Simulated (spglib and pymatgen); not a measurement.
Pr2Al3Ge4 structure problem

The cell below is in an arbitrary setting: basis, origin, orientation and order of atoms are not standard.

```xyz
18
Lattice="13.9155 -9.6164 -2.5694 7.6685 3.9685 7.5007 -7.0899 6.7428 5.9232" Properties=species:S:1:pos:R:3 pbc="T T T"
Al    10.3256    -5.0070     0.9931
Al     6.4855     0.1700     4.9373
Al     2.3560    -0.0087     2.1696
Al     2.6454     5.3470     8.8816
Al    -0.4723     4.9782     6.2220
Al    10.6149     0.3486     7.7050
Ge     2.2382     4.0885     6.2914
Ge     9.2875     0.0234     5.4571
Ge     3.6834     0.3166     4.4175
Ge    13.0906    -0.1168     7.9696
Ge     7.5488     4.4252     9.4057
Ge    10.7327    -3.7486     3.5832
Ge     7.2595    -0.9304     2.6937
Ge    12.8013    -5.4724     1.2577
Pr     0.8675     1.7942     4.6661
Pr    19.1980    -5.1518     4.5970
Pr     8.5313     2.7175     6.8551
Pr    12.1035    -1.4543     5.2085
```

What is the symmetry of this crystal? Give space group, standard cell and sites.

Orthorhombic, point group mmm, Pearson symbol oS36; the primitive cell holds 18 atoms. Sites, in one of the equivalent choices of origin:

Space group Cmce (No. 64); a = 6.032 Å, b = 15.100 Å, c = 8.045 Å, α = β = γ = 90.00°

```
atom  site  symmetry       x       y       z
----  ----  --------  ------  ------  ------
Pr      8f       m..  0.0000  0.3853  0.0812
Al      4a     2/m..  0.0000  0.0000  0.0000
Al      8e       .2.  0.2500  0.2157  0.2500
Ge      8e       .2.  0.2500  0.0480  0.2500
Ge      8f       m..  0.0000  0.3132  0.4457
```

Coordinates from mp-1189097 of the Materials Project (computed, not measured). (spglib and pymatgen; tolerance 0.01 Å.)
